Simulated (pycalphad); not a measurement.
**Phase fractions of Sn-20.4Zr (at.%)**

All values are pycalphad results on the COST 507 light-alloy database (1999) (1 atm), not direct measurements. The data set is of 1999 and partly superseded. Phase fractions are per mole of atoms.

```
T (°C)      liquid       SN2ZR  bct (Sn)
------  ----------  ----------  --------
1127         0.746       0.254         -
1077         0.627       0.373         -
1027         0.562       0.438         -
977          0.522       0.478         -
927          0.494       0.506         -
877          0.474       0.526         -
827          0.459       0.541         -
777          0.448       0.552         -
727          0.438       0.562         -
677     (withheld)  (withheld)         -
627          0.424       0.576         -
577     (withheld)  (withheld)         -
527          0.413       0.587         -
477          0.409       0.591         -
427          0.406       0.594         -
377          0.402       0.598         -
327          0.399       0.601         -
277          0.397       0.603         -
227              -       0.612     0.388
```

Problem. Some entries are withheld; supply them.

Solution. 
- 677, liquid: 0.430
- 677, SN2ZR: 0.570
- 577, liquid: 0.418
- 577, SN2ZR: 0.582

Database names, with the compositions (at.%) that they take in these runs: SN2ZR: Sn 67 Zr 33.
